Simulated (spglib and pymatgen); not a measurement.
**Be$_{4}$Si$_{2}$H$_{2}$O$_{9}$ in Cmc2₁**

Space group Cmc2₁ (No. 36); a = 8.781 Å, b = 15.401 Å, c = 4.612 Å, α = 90.00°, β = 90.00°, γ = 90.00°

```csv
atom,site,symmetry,x,y,z
Be,8b,1,0.1727,0.0524,0.5058
Be,8b,1,0.1742,0.2801,0.0015
Si,8b,1,0.3243,0.1144,0.0027
H,4a,m..,0.0000,0.1359,0.3160
H,4a,m..,0.0000,0.1981,0.8033
O,8b,1,0.2883,0.1245,0.3503
O,8b,1,0.2897,0.4577,0.3542
O,8b,1,0.2093,0.2910,0.3493
O,4a,m..,0.0000,0.4143,0.4434
O,4a,m..,0.0000,0.0877,0.4533
O,4a,m..,0.0000,0.2455,0.9441
```

Do the factor-group analysis of the Γ-point phonons.

Point group mm2, 34 atoms in the primitive cell, 102 modes. Γ = 28A1 + 23A2 + 23B1 + 28B2. Acoustic: A1 + B1 + B2. IR active: 27A1 + 22B1 + 27B2. Raman active: 27A1 + 23A2 + 22B1 + 27B2. Silent: none. (Labels as in phonopy's character tables, standard setting.)

Can this crystal be polar, piezoelectric or chiral, and how many independent tensor components has it?


```
Property                                                                                Value
------------------------  -------------------------------------------------------------------
Point group                                                                               mm2
Centre of inversion                                                                        no
Chiral (Sohncke) group                                                                     no
Spontaneous polarisation                                                allowed, components z
Dielectric tensor                                       3 independent; non-zero ε11, ε22, ε33
Piezoelectric tensor                          5 independent; non-zero d15, d24, d31, d32, d33
Elastic tensor            9 independent; non-zero C11, C12, C13, C22, C23, C33, C44, C55, C66
```

(Cartesian frame: a along x, b in the xy plane; Voigt indices.)

The structure is the DFT-relaxed one (GGA, GGA+U or r2SCAN) of Materials Project entry mp-707304. Analysis: spglib and pymatgen, 0.01 Å.
